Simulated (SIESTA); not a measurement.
Convergence study of the SCF threshold for LiF (I4mm, 2 atoms in the cell)

```yaml
crystal:
  lattice:
    - [0.00000, 2.02104, 2.02104]
    - [2.02104, 0.00000, 2.02104]
    - [2.02104, 2.02104, 0.00000]
  atoms:
    - { symbol: Li, position: [0.01237, 0.01237, 0.98763] }
    - { symbol: F, position: [0.50000, 0.50000, 0.50000] }
```

Method: GGA PBE, numerical atomic orbitals DZP, PseudoDojo PBE standard norm-conserving potentials (rewritten from UPF to PSML) (SIESTA).

Base settings: XC.functional = GGA; XC.authors = PBE; potentials = PseudoDojo PBE standard; PAO.BasisSize = DZP; PAO.EnergyShift = 0.005 Ry; MeshCutoff = 300 Ry; kgrid.MonkhorstPack = 7 7 7; OccupationFunction = FD; ElectronicTemperature = 50 meV; PAO.Polarization.NonPerturbative = true.

In this ladder: SCF.DM.Tolerance = default; SCF.DM.Converge = false; SCF.H.Converge = false; SCF.FreeE.Converge = true.

The mesh stays at the base's, so the ladder's end is converged at best in this setting alone.

Only quantities that move along the ladder and can be compared are tabulated.

The starting cell has typed, rounded lattice constants, without a prior relaxation at this level. Its lattice was rescaled by up to half a per cent. One atom was moved a little off its site on purpose. Values carry the incompleteness of an atom-centred basis.

| SCF.FreeE.Tolerance | pressure (GPa) | gap on the mesh (eV) |
|---|---|---|
| 1.0E-01 eV | 1.74 | 8.850 |
| 1.0E-02 eV | 1.52 | 8.923 |
| 1.0E-03 eV | 1.52 | 8.923 |
| 1.0E-04 eV | 1.57 | 8.912 |
| 1.0E-05 eV | 1.57 | 8.914 |
| 1.0E-06 eV | 1.56 | 8.916 |
| 1.0E-07 eV | 1.56 | 8.917 |
| 1.0E-08 eV | 1.56 | 8.917 |
| 1.0E-10 eV | 1.56 | 8.917 |
| 1.0E-12 eV | 1.56 | 8.917 |

Coarsest SCF.FreeE.Tolerance that holds the pressure within 0.05 GPa of the last step, with all finer ones: 1.0E-02 eV; the step before is off by 0.18 GPa.

Coarsest SCF.FreeE.Tolerance that holds the gap on the mesh within 0.02 eV of the last step, with all finer ones: 1.0E-02 eV; the step before is off by 0.067 eV.
